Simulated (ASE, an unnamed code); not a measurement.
# Localised basis functions on twisted 1T-SnS2/1T-ZrS2 bilayer, 38.21° (42 atoms)

Aim: test how closely localised support functions follow the reference on twisted 1T-SnS2/1T-ZrS2 bilayer, 38.21° (42 atoms), and at what cost. A setting counts as converged where the r.m.s. difference of forces stays under 1 % of the r.m.s. force.

Program: the unnamed code. Level of theory: Kohn-Sham DFT, PBE+D4, PAW (set soft_2), plane waves. Results are calculated unless marked as measured.

## 1. Starting point

The cell holds 42 atoms: 7 Sn, 28 S and 7 Zr. Its edges and angles: a = 9.670 Å, b = 9.670 Å, c = 25.170 Å, α = 90.0°, β = 90.0°, γ = 120.0°. It derives from SnS2 and ZrS2. 1T-SnS2 (a = 3.65 Å) under 1T-ZrS2 (a = 3.66 Å), bilayer, commensurate cell of 7 unit cells a layer, twist 38.21 deg, both strained to the mean lattice constant; facing planes 3.29 Å apart; 16 Å of vacuum; layers as built, displaced by a Gaussian of 0.01 Å. Regions: layer 1, 21 atoms (7 Sn and 14 S); layer 2, 21 atoms (7 Zr and 14 S). Vacuum lies along c.

Limits known from the start: Beside vacuum, support functions can miss their usual error bounds without a warning. Sampling is at Γ alone, for a cell whose shortest periodic width is 8 Å.

## 2. Plane-wave single point

This run is the reference for what follows, at a cutoff of 420 eV.

input.yaml

```yaml
crystal:
  lattice:
    - [9.6702, 0.0, 0.0]
    - [-4.8351, 8.37464, 0.0]
    - [0.0, 0.0, 25.17]
  atoms:
    - { symbol: Sn, position: [0.0001, 0.99849, 0.37653] }
    - { symbol: S, position: [0.18874, 0.23723, 0.43555] }
    - { symbol: S, position: [0.23847, 0.04808, 0.31778] }
    - { symbol: Sn, position: [0.14204, 0.42629, 0.37645] }
    - { symbol: S, position: [0.33224, 0.66366, 0.43449] }
    - { symbol: S, position: [0.38079, 0.47754, 0.31799] }
    - { symbol: Sn, position: [0.28566, 0.85566, 0.37676] }
    - { symbol: S, position: [0.47665, 0.09712, 0.4352] }
    - { symbol: S, position: [0.523, 0.90419, 0.31805] }
    - { symbol: Sn, position: [0.42808, 0.28551, 0.37681] }
    - { symbol: S, position: [0.61848, 0.52186, 0.43498] }
    - { symbol: S, position: [0.6674, 0.33238, 0.31747] }
    - { symbol: Sn, position: [0.57235, 0.71638, 0.37686] }
    - { symbol: S, position: [0.76086, 0.95152, 0.4358] }
    - { symbol: S, position: [0.81095, 0.76484, 0.31748] }
    - { symbol: Sn, position: [0.7145, 0.14146, 0.37626] }
    - { symbol: S, position: [0.9045, 0.38162, 0.43625] }
    - { symbol: S, position: [0.95221, 0.1918, 0.31749] }
    - { symbol: Sn, position: [0.85716, 0.57081, 0.37687] }
    - { symbol: S, position: [0.04865, 0.81009, 0.43549] }
    - { symbol: S, position: [0.09721, 0.6197, 0.31796] }
    - { symbol: Zr, position: [0.54884, 0.81396, 0.62471] }
    - { symbol: S, position: [0.30857, 0.62281, 0.68229] }
    - { symbol: S, position: [0.35509, 0.85877, 0.56572] }
    - { symbol: Zr, position: [0.4058, 0.09886, 0.6237] }
    - { symbol: S, position: [0.16552, 0.90713, 0.68174] }
    - { symbol: S, position: [0.21427, 0.14781, 0.56591] }
    - { symbol: Zr, position: [0.11957, 0.66953, 0.62488] }
    - { symbol: S, position: [0.8808, 0.47922, 0.68219] }
    - { symbol: S, position: [0.92905, 0.71703, 0.5662] }
    - { symbol: Zr, position: [0.26245, 0.38314, 0.62421] }
    - { symbol: S, position: [0.0251, 0.19472, 0.68173] }
    - { symbol: S, position: [0.07012, 0.43277, 0.56627] }
    - { symbol: Zr, position: [0.97449, 0.95425, 0.62421] }
    - { symbol: S, position: [0.73739, 0.76489, 0.68174] }
    - { symbol: S, position: [0.78465, 0.00163, 0.56655] }
    - { symbol: Zr, position: [0.68875, 0.52791, 0.62367] }
    - { symbol: S, position: [0.45136, 0.33674, 0.68313] }
    - { symbol: S, position: [0.49815, 0.57413, 0.56545] }
    - { symbol: Zr, position: [0.83143, 0.24045, 0.6241] }
    - { symbol: S, position: [0.59556, 0.05151, 0.68242] }
    - { symbol: S, position: [0.64291, 0.28822, 0.56677] }
kpoints:
  mp_grid: { grid: [1, 1, 1] }
hamiltonian:
  xc: pbe
  dispersion: d4
scf:
  occupations: { method: fixed }
output:
  forces: true
  populations: true
  dos:
    method: { smearing: { sigma: 0.1 } }
    de: 0.1
    projected:
      site_lists:
        S: [S]
        Sn: [Sn]
        Zr: [Zr]
        layer_1: [0, 1, 2, 3, 4, 5, 6, 7, 8, 9, 10, 11, 12, 13, 14, 15, 16, 17, 18, 19, 20]
        layer_2: [21, 22, 23, 24, 25, 26, 27, 28, 29, 30, 31, 32, 33, 34, 35, 36, 37, 38, 39, 40, 41]
  eigenvalues: true
  write_density: true
  write_potential: true
  volumetric_format: npy
```

The run is started by

```
$ dft run input.yaml --threads 8 --pin off --max-ram 15872MiB --backend cpu --events-out ev --progress --plain --runs-dir out
```

Numbers of over 12 decimals in the logs are rounded to 6 here.

The log of the run:

```text
Engine: dft, aarch64-unknown-linux-gnu
Pseudopotentials: kind: paw
Pseudopotential: Sn, paw, valence charge 14, recommended cutoff 420 eV (normal), Sn.paw
Pseudopotential: S, paw, valence charge 6, recommended cutoff 420 eV (normal), S.paw
Pseudopotential: Zr, paw, valence charge 12, recommended cutoff 420 eV (normal), Zr.paw
[... 5 lines on functional and potentials left out ...]
Crystal: 42 atoms, lattice volume = 2038.378 Å³
Basis set: ecut = 420 eV, 39655 PW (Γ), exchange–correlation on 144×144×360 points (8 copies of the dense FFT grid, shifted against one another)
Bands: 217, of which v1, the nominal top of the filled ones, is band 175 counted from 1 (174 counted from 0)
Symmetry: 1 space group operations
Space group: P1 (ITA 1), of the structure as read, at distance tolerance 1.3e-4 Å
k-points: 1
[... 7 lines on functional and potentials left out ...]
Initial density: superposition of atomic densities (neutral atoms: chi_scale 0, normalization atom), corrected by the library's trained network
Initial wavefunctions: pseudopotential atomic-orbital guess
Functional: x = pbe(κ = 0.804, μ = 0.219515), c = pbe(β = 0.066725)
SCF iter   1: F=—  HF=-96765.453661 eV  |F-HF|=—  |Δ(HF+E_count)|=         —  Δρ=1.21e-3  dr2=6.46e-2  ethr=1.77e-3  ⟨swp⟩=5.0  Hψ=796  notcnv=0  defer=34
preconditioner: auto → Resta (q_TF=auto, 2.034 Å⁻¹)  ε∞=3.3  [insulator: Δε(μ)=1.677 eV  Ē_g=8.143 eV  n_scr=286 (ndim 8)  ℏωp=12.3 eV  f_vac=0.508  ε∞_Penn≈3.3  vacuum switching on, ρ_ref=4.8e-3 e/Å³]
SCF iter   2: F=—  HF=-96765.443732 eV  |F-HF|=—  |Δ(HF+E_count)|=   9.93e-3  Δρ=6.25e-4  dr2=1.19e-2  ethr=1.85e-5  ⟨swp⟩=2.0  Hψ=420  notcnv=0  defer=40
SCF iter   3: F=—  HF=-96765.446226 eV  |F-HF|=—  |Δ(HF+E_count)|=   2.49e-3  Δρ=3.10e-4  dr2=4.67e-3  ethr=3.39e-6  ⟨swp⟩=2.0  Hψ=263  notcnv=0  defer=40
SCF iter   4: F=—  HF=-96765.448808 eV  |F-HF|=—  |Δ(HF+E_count)|=   2.58e-3  Δρ=1.16e-4  dr2=9.24e-4  ethr=1.33e-6  ⟨swp⟩=2.0  Hψ=261  notcnv=0  defer=40
SCF iter   5: F=—  HF=-96765.448898 eV  |F-HF|=—  |Δ(HF+E_count)|=   8.94e-5  Δρ=4.87e-5  dr2=1.02e-4  ethr=2.64e-7  ⟨swp⟩=2.0  Hψ=293  notcnv=0  defer=37
SCF iter   6: F=—  HF=-96765.448889 eV  |F-HF|=—  |Δ(HF+E_count)|=   8.86e-6  Δρ=1.67e-5  dr2=1.07e-5  ethr=2.92e-8  ⟨swp⟩=2.0  Hψ=294  notcnv=0  defer=34
SCF iter   7: F=—  HF=-96765.449001 eV  |F-HF|=—  |Δ(HF+E_count)|=   1.12e-4  Δρ=7.00e-6  dr2=2.68e-6  ethr=3.05e-9  ⟨swp⟩=2.0  Hψ=295  notcnv=0  defer=34
SCF iter   8: F=—  HF=-96765.449002 eV  |F-HF|=—  |Δ(HF+E_count)|=   8.10e-7  Δρ=3.38e-6  dr2=9.42e-7  ethr=7.65e-10  ⟨swp⟩=3.0  Hψ=263  notcnv=0  defer=34
SCF iter   9: F=-96765.449002 eV  HF=-96765.449002 eV  |F-HF|=3.61e-8  |Δ(HF+E_count)|=  7.57e-10  Δρ=1.15e-6  dr2=7.17e-8  ethr=2.86e-11  ⟨swp⟩=24.0  Hψ=2422  notcnv=0
SCF 1 converged in 9 iterations: F = -96765.449002 eV  dr2 = 7.17e-8
  greatest PAW one-centre occupation: 0.995 electrons in one spin orbital (limit 2), on the Zr atom at site 27 (counted from 0), in its partial waves of l = 0
SCF converged after 9 iterations
Free energy (F): -96765.449002 eV
Harris-Foulkes:  -96765.449002 eV  (|F-HF|=3.61e-8)
Internal energy: -96765.449002 eV  (E = F + TS)
E sigma→0 (E₀):  -96765.449002 eV
Fermi energy:    -0.210043 eV
--- Per-component energies (eV) ---
  E_band       = -4451.533325
  E_kinetic    = 6629.112566
  E_local      = -191386.522524  (includes V_loc(G=0)·N_el)
  E_nonlocal   = 1130.125313
  E_hartree    = 93436.344689
  E_xc         = -6519.933840
  E_vxc        = -4448.186002  (∫ρ·V_xc dr)
  E_paw        = -66479.375420  (= ΣΔE_a)
  E_vpaw       = -3248.754564  (= ΣTr[D̂ρ^β])
  E_aug_tail   = 0.000207  (compensation charges beyond the density's cutoff)
  E_ewald      = 66435.925163
  E_disp       = -11.125157  (pairwise vdW)
  E_smearing   = -0.000000  (= −TS)
  E_closure    = -0.000000  (closes the sum)
  Σ components = -96765.449002   (vs F -96765.449002, Δ=0.00e0)
--- Forces (eV/Å), atoms counted from 1 ---
  atom   1  Sn    -0.01565191     0.13387267    -0.01914856
  atom   2  S      0.01794923     0.00109058     0.13661353
  atom   3  S      0.00518258    -0.02409043    -0.11930050
  atom   4  Sn    -0.10742474     0.08263834     0.03734842
  atom   5  S     -0.00383455     0.11718813     0.45285017
  atom   6  S      0.11697367    -0.05645014    -0.15852358
  atom   7  Sn    -0.06287656     0.13185274     0.02765410
  atom   8  S      0.05677822    -0.15999590     0.21930053
  atom   9  S      0.04104485     0.05232606    -0.22576180
  atom  10  Sn     0.02166404     0.01037694    -0.17053584
  atom  11  S     -0.00869350     0.14923614     0.24191047
  atom  12  S     -0.05969794     0.06137147    -0.07086982
  atom  13  Sn     0.06122779    -0.22560073    -0.06968010
  atom  14  S      0.06494508     0.02257037     0.07311095
[...]
atom  41  S     -0.09065344    -0.05565433    -0.00284272
  atom  42  S     -0.08669614     0.06152747    -0.25955538
  max |Σ_I F_I| component: 3.12e-4 eV/Å
--- Band table (eV) ---
  k-point 0: bands = ["-49.1536", "-49.1460", "-49.1329", "-49.1097", [... 201 levels ...], "4.4969", "4.5083", "4.5226", "4.5430", "4.5706", "4.8612", "4.8925", "4.9485", "4.9623", "4.9987", "5.0254", "5.0262"]
--- Löwdin populations: 42 sites ---
  site symbol       q [e]
     0     Sn     13.1891
     1      S      6.3267
     2      S      6.3332
[...]
41      S      6.3262
  spilling = 0.005791 (of n_electrons = 350.000000)
```

Wall time 8.3 s (8 threads of Arm Neoverse V2, shared host); peak memory 2 GiB; 59 s of CPU time.

In the SCF lines HF is the Harris–Foulkes energy and dr2 the Hartree energy of the density residual, in eV; the loop may stop once dr2 is under the threshold and the program's other checks hold. Hψ counts applications of the Hamiltonian.

Read from the output:

* free energy: -96765.4490 eV
* free energy per atom: -2303.9393 eV/atom
* SCF cycles: 9
* r.m.s. force component: 0.1161 eV/Å
* longest force: 0.4678 eV/Å
* Fermi energy: -0.21 eV
* gap (highest filled to lowest empty level): 1.644 eV
* potential in mid-vacuum, over the Fermi level: 6.394 eV
* potential 4.5 Å over the upper face: 6.398 eV
* potential 4.5 Å under the lower face: 6.391 eV
* spilling of the projection: 0.005791

Length of the force by element:

```csv
element,coordination,atoms,mean length of the force (eV/Å),spread,least,most
S,all,28,0.177,0.0798,0.0828,0.468
Sn,all,7,0.177,0.053,0.126,0.271
Zr,all,7,0.228,0.08,0.124,0.356
```

Löwdin charges by element (they lack the spilled electrons, 0.048 e an atom on average):

```
element  coordination  atoms  mean charge (e)  spread   least    most
      S           all     28           -0.333  0.0074  -0.348  -0.319
     Sn           all      7            0.812  0.0017   0.809   0.814
     Zr           all      7            0.811  0.0047   0.803   0.818
```

By region:

```
 region  atoms  mean length of the force (eV/Å)
layer 1     21                            0.191
layer 2     21                            0.179
```

Density of states as counts of states in windows of 1 eV (from the Fermi level), total and the larger projections:

```csv
from (eV),to (eV),total,S p,layer 2,layer 1,Zr d,Sn p,Sn s
-10,-7,0.0,0.0,0.0,0.0,0.0,0.0,0.0
-7,-6,12.0,4.3,0.0,11.9,0.0,0.1,5.8
-6,-5,2.0,1.0,0.0,1.9,0.0,0.0,0.4
-5,-4,12.0,7.6,0.2,11.6,0.0,3.6,0.0
-4,-3,36.6,24.9,24.9,11.3,5.8,2.7,0.2
-3,-2,41.2,29.2,27.8,12.9,7.7,2.3,0.0
-2,-1,29.8,26.2,16.0,13.4,2.2,0.3,0.1
-1,0,32.7,30.8,12.4,19.9,0.5,0.6,0.0
0,1,1.8,1.8,1.8,0.0,0.0,0.0,0.0
1,2,16.5,3.4,15.1,0.9,12.0,0.0,0.3
2,3,27.3,10.7,13.7,12.6,10.2,0.3,4.7
3,4,14.2,1.0,12.0,1.8,10.6,1.3,0.0
```

With fixed occupations the program's Fermi level is the highest filled level; weight inside the gap is the broadening of levels at its edges.

Between -26 and -10 eV lie 126 more states.

The stored curve holds about 294 of the 350 electrons; the rest, give or take the few that broadening carries across the Fermi level, lie in deeper levels below its range.

The levels nearest the highest filled one (over half full), pooled over k-points and spins:

```
level less the highest filled one (eV)  occupation
                                -0.580           2
                                -0.556           2
                                -0.471           2
                                -0.469           2
                               -0.0023           2
                                     0           2
                                  1.64           0
                                  1.65           0
                                  1.76           0
                                  1.78           0
                                  1.78           0
                                  1.81           0
```

Planar average of the electrostatic potential energy along the normal, with the Fermi level as zero, after a running mean with a triangular window 4 Å wide at its base:

```
height (Å)  potential energy (eV)
       0.0                   6.39
       0.7                   6.39
       1.4                   6.39
       2.1                   6.39
       2.8                   6.39
       3.6                   6.39
       4.3                   6.38
       5.0                   6.33
       5.7                   5.89
       6.4                   4.39
       7.1                   1.73
       7.8                  -1.16
       8.5                  -2.97
       9.2                  -3.61
      10.1                  -3.45
      10.8                  -2.29
      11.5                   0.03
      12.2                   2.37
      12.9                   2.70
      13.6                   0.50
      14.3                  -3.36
      15.0                  -6.57
      15.8                  -8.13
      16.5                  -6.41
      17.2                  -3.10
      17.9                   0.94
      18.6                   3.99
      19.3                   5.73
      20.0                   6.31
      20.7                   6.39
      21.4                   6.40
      22.2                   6.40
      22.9                   6.40
      23.6                   6.40
      24.3                   6.40
      25.0                   6.39
```

Valence density in the cb plane at fractional x = 0.120, with atoms of Sn and S and Zr within 0.2 Å of it. It is the smooth field of the valence electrons, not physical close to the nuclei.

Ten steps, logarithmic in the rise over the least value, from '0' (0 e/Å³) to '9' (12 e/Å³), each cell a mean:
```
12333322222211000001111122344321000000000000
01222211223332100000011113455432000000000000
00111111234443200000001113454542100000000000
00001111244543210000111113455432000000000000
00011112234443200000111122344321000000000000
01122212223332100001112454332210000000000000
12344321111111000000124677521100000000000000
24445431110000000000125777631000000000000000
24434431100000000000125777521000000000000000
24445431100000000011223565321100000000000000
13444332111000000123333332111100000000000000
01233334321100000134444221111000000000000000
00112467742100001245454321110000000000000000
00012589863100000234554321100000000000000000
00012589852100000124443221111100000000000000
00112356532210000012222222222210000000000000
00112223333321100001111122333321000000000000
00111111234443100000111122344421000000000000
00111111234543210001111112344321000000000000
00001111234543210112332112233321000000000000
00011112234432100123443211122110000000000000
00112223322221000124443221111000000000000000
01223333321110000123443221111000000000000000
12333333221100000012222222222110000000000000
```
Columns run along c (16.0 Å, from fractional 0.28 to 0.91 of the cell), rows up along b (9.7 Å). Atoms in or near the plane, at fractional coordinates: Sn at (0.38, 0.43), S at (0.32, 0.62), Zr at (0.62, 0.67).

Electrostatic potential energy in the cb plane at fractional x = 0.120, with atoms of Sn and S and Zr within 0.2 Å of it. With pseudopotentials it is smooth inside the atoms' cores, unlike the true potential.

Values in eV, 13 rows by 16 columns, each cell a mean:
```
  0   0   0   4   6   5   2  -1 -14  -7   6   6   6   6   6   6
  3   0 -21  -4   6   5   4   1 -25 -18   5   6   6   6   6   6
  1  -1 -16  -2   6   5   0  -6  -8  -2   6   6   6   6   6   6
 -3   1   2   5   6   4 -13 -30 -10   4   6   6   6   6   6   6
-16   3   4   5   6   4 -16 -31 -13   4   6   6   6   6   6   6
 -9   0   4   5   6   1  -6 -15  -2   5   6   6   6   6   6   6
-10 -11   0   5   5 -19 -18   1   4   5   6   6   6   6   6   6
 -8  -1  -4   5   5 -16 -16   0   3   5   6   6   6   6   6   6
 -9 -12  -1   5   6   3  -1  -4   0   3   6   6   6   6   6   6
  1  -1 -14  -1   6   5   1  -3  -9  -3   6   6   6   6   6   6
  2  -1 -24  -5   5   1   0   1  -3   1   6   6   6   6   6   6
 -3  -6  -3   3   5  -7  -7  -1   2   5   6   6   6   6   6   6
 -5  -8   2   5   5   0  -2  -4   1   5   6   6   6   6   6   6
```
Columns run along c (16.0 Å, from fractional 0.34 to 0.97 of the cell; values clipped at the 3rd and 97th percentile), rows up along b (9.7 Å). Atoms in or near the plane, at fractional coordinates: Sn at (0.38, 0.43), Zr at (0.62, 0.67).

Mean Löwdin charges: S -0.33, Sn +0.81, Zr +0.81 e (they miss 0.58 % of the electrons, so they add up to more than the cell's charge). The potential stands 6.40 eV above the highest filled level over the upper face and 6.39 eV under the lower one, a reading of the ionisation potential at this level on the run's k-points.

## 3. Local order

These statistics describe the geometry on which the runs were made.

Normalised to the volume that the atoms fill. g(r), total and by pair (bins of 0.2 Å):

```csv
r (Å),total,S-S,S-Sn,S-Zr,Sn-Sn,Sn-Zr,Zr-Zr
2.50,5.00,0.00,10.85,11.75,0.00,0.00,0.00
2.70,0.18,0.00,0.80,0.00,0.00,0.00,0.00
2.90,0.00,0.00,0.00,0.00,0.00,0.00,0.00
3.10,0.00,0.00,0.00,0.00,0.00,0.00,0.00
3.30,0.04,0.08,0.00,0.00,0.00,0.00,0.00
3.50,0.42,0.95,0.00,0.00,0.00,0.00,0.00
3.70,4.94,8.23,0.00,0.00,23.10,0.00,23.15
3.90,0.08,0.18,0.00,0.00,0.00,0.00,0.00
4.10,0.05,0.11,0.00,0.00,0.00,0.00,0.00
4.30,0.11,0.25,0.00,0.00,0.00,0.00,0.00
4.50,1.78,0.13,3.87,3.87,0.00,0.00,0.00
4.70,0.09,0.13,0.00,0.16,0.00,0.00,0.00
4.90,0.16,0.12,0.31,0.15,0.00,0.00,0.00
5.10,0.87,1.64,0.28,0.35,0.00,0.00,0.00
5.30,0.22,0.13,0.39,0.32,0.00,0.00,0.00
5.50,0.04,0.09,0.00,0.00,0.00,0.00,0.00
5.70,2.26,0.17,4.76,5.04,0.00,0.00,0.00
5.90,0.21,0.08,0.54,0.27,0.00,0.00,0.00
6.10,0.14,0.12,0.20,0.20,0.00,0.00,0.00
6.30,2.44,4.18,0.23,0.23,7.72,0.92,7.70
6.50,0.27,0.26,0.26,0.31,0.00,0.53,0.00
6.70,0.33,0.43,0.16,0.20,0.00,0.99,0.00
6.90,0.18,0.23,0.12,0.04,0.00,0.78,0.00
7.10,0.28,0.31,0.18,0.26,0.00,0.88,0.00
7.30,1.28,1.77,0.31,0.24,5.78,0.82,5.78
7.50,0.20,0.21,0.16,0.16,0.00,0.53,0.00
7.70,1.50,0.36,2.91,2.85,0.00,1.11,0.00
7.90,0.20,0.18,0.21,0.24,0.00,0.47,0.00
```

Bonds by pair of elements; cutoffs follow the first minimum of g(r), held within bounds set by covalent radii, and pairs that aren't listed don't count as bonded:

| pair A-B | cutoff (Å) | bonds | mean length (Å) | spread (Å) | shortest (Å) | B about A | A about B |
| --- | --- | --- | --- | --- | --- | --- | --- |
| S-Sn | 3.02 | 42 | 2.58 | 0.014 | 2.56 | 1.5 | 6 |
| S-Zr | 3.28 | 42 | 2.57 | 0.015 | 2.54 | 1.5 | 6 |

How many atoms have how many bonded neighbours:

```csv
element,mean,3,6
S,3,28,0
Sn,6,0,7
Zr,6,0,7
```

Bond angles (no mean is given where the spread exceeds 20°):

```
  angle  count  mean (°)  spread (°)
 S-Sn-S    105         -           -
 S-Zr-S    105         -           -
Sn-S-Sn     42      90.3         0.5
Zr-S-Zr     42      90.8         0.5
```

With the cutoffs above, all S atoms have 3, all Sn atoms have 6 and all Zr atoms have 6 bonded neighbours.

(Continued in part 2 of 2.)

[Logs are printed without paths, hosts, clocks, repeated set-up lines and the standing remarks that a program may print on its own settings, such as how far it seeks lower states.]

[Hosts, paths, dates, database ids (printed as entryN), source tags and the programs' standing remarks are cut or masked in the printed files.]
